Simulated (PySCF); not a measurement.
Constitutional and geometric isomers with formula C5H8. All species are isolated molecules in the gas phase. One relaxed conformer stands for each flexible species; it need not be the lowest. Strings in code marks are SMILES.

The HOMO–LUMO gap from two functionals at the same geometries (B3LYP-D3(BJ)/def2-TZVP), both in PySCF: PBE-D3(BJ)/def2-TZVP and B3LYP-D3(BJ)/def2-TZVP. B3LYP has the VWN-RPA correlation part, as in Gaussian. 

| species | B3LYP-D3(BJ)/def2-TZVP (eV) |
|---|---|
| `C#CC(C)C` | 8.05 |
| `C=C1C[C@@H]1C` | 7.08 |
| `C(=C\C=C)/C` (C–C–C–C torsion 180°) | 5.45 |
| `C1=CC1CC` (C–C–C–C torsion 147°) | 6.81 |
| `C[C@]12C[C@H]1C2` | 7.67 |
| `C#CCCC` | 8.10 |
| `CC1=CCC1` | 7.06 |
| `C1=C[C@H](C1)C` | 7.09 |
| `C1CC(C1)=C` | 6.78 |
| `CCC1=CC1` (C–C–C–C torsion 0°) | 6.94 |

Q: What does PBE-D3(BJ)/def2-TZVP give for each?

A: 
- `C#CC(C)C`: 6.47
- `C=C1C[C@@H]1C`: 5.41
- `C(=C\C=C)/C` (C–C–C–C torsion 180°): 3.95
- `C1=CC1CC` (C–C–C–C torsion 147°): 5.06
- `C[C@]12C[C@H]1C2`: 6.26
- `C#CCCC`: 6.52
- `CC1=CCC1`: 5.38
- `C1=C[C@H](C1)C`: 5.42
- `C1CC(C1)=C`: 5.11
- `CCC1=CC1` (C–C–C–C torsion 0°): 5.19
Over these rows, drawn at random from the members with no instability flagged (it was tested for open shells, ions and some series alone), PBE minus B3LYP-D3(BJ): mean -1.62 eV, from -1.75 eV to -1.41 eV.
